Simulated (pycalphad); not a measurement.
## Effect of Cu content in Al-Cu-Li

Computed with pycalphad from the COST 507 light-alloy database (1999), at 1 atm. The data set is of 1999 and partly superseded. Amounts are mole fractions of atoms. Kinetics are ignored, which matters at the lower temperatures.

```
alloy                       liquidus (K)  first solid  solidus (K)                                 phases at 450 K
--------------------------  ------------  -----------  -----------  ----------------------------------------------
Al-1.244Cu-0.1282Li (wt.%)           931          fcc          900  fcc 0.98, ALCULI_TB 0.01, ALCULI_T1 under 0.01
Al-2.47Cu-0.1273Li (wt.%)     (withheld)          fcc   (withheld)                                      (withheld)
Al-3.679Cu-0.1264Li (wt.%)           924          fcc          847                        fcc 0.95, ALCULI_TB 0.05
Al-4.871Cu-0.1255Li (wt.%)           921          fcc          829       fcc 0.93, ALCULI_TB 0.06, ALCU_THETA 0.01
Al-9.477Cu-0.122Li (wt.%)            908          fcc          818       fcc 0.87, ALCU_THETA 0.07, ALCULI_TB 0.06
```

**Question.** What belongs in the gaps?

**Answer.** 
- Al-2.47Cu-0.1273Li (wt.%), liquidus (K): 927
- Al-2.47Cu-0.1273Li (wt.%), solidus (K): 871
- Al-2.47Cu-0.1273Li (wt.%), phases at 450 K: fcc 0.97, ALCULI_TB 0.03

Database names, with the compositions (at.%) that they take in these runs: ALCU_THETA: Al 67 Cu 32; ALCULI_TB: Al 60 Cu 32 Li 8; ALCULI_T1: Al 50 Cu 25 Li 25.
